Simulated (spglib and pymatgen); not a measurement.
Space group Fm-3m (No. 225); a = 8.684 Å, b = 8.684 Å, c = 8.684 Å, α = 90.00°, β = 90.00°, γ = 90.00°

| atom | site | symmetry | x | y | z |
|---|---|---|---|---|---|
| K | 8c | -43m | 0.2500 | 0.2500 | 0.2500 |
| Ga | 4a | m-3m | 0.0000 | 0.0000 | 0.0000 |
| Ag | 4b | m-3m | 0.5000 | 0.5000 | 0.5000 |
| F | 24e | 4m.m | 0.0000 | 0.0000 | 0.2217 |

Q: Which lines does a powder of this crystal give with Cu Kα radiation (λ = 1.54184 Å)?

A: Simulated powder pattern, Cu Kα, λ = 1.54184 Å (kinematic, ideal powder, no thermal factors, no anomalous dispersion; the 30 strongest lines at most, above 1 %, up to 2θ = 90°):

| 2θ (°) | d (Å) | I/Imax (%) | hkl |
|---|---|---|---|
| 17.69 | 5.014 | 1.1 | (111) |
| 20.45 | 4.342 | 47 | (200) |
| 29.08 | 3.070 | 100 | (220) |
| 34.25 | 2.618 | 4.9 | (311) |
| 41.60 | 2.171 | 47 | (400) |
| 45.53 | 1.992 | 5.1 | (331) |
| 46.78 | 1.942 | 19 | (420) |
| 51.56 | 1.773 | 36 | (422) |
| 54.94 | 1.671 | 1.6 | (333)+(511) |
| 60.29 | 1.535 | 26 | (440) |
| 64.37 | 1.447 | 8.4 | (442)+(600) |
| 68.31 | 1.373 | 18 | (620) |
| 75.91 | 1.253 | 7.8 | (444) |
| 79.61 | 1.204 | 4.3 | (640) |
| 83.26 | 1.160 | 19 | (642) |
| 85.98 | 1.131 | 1.8 | (731)+(553) |

The structure is the DFT-relaxed one (GGA, GGA+U or r2SCAN) of Materials Project entry mp-1112284. By spglib and pymatgen, symprec 0.01 Å.
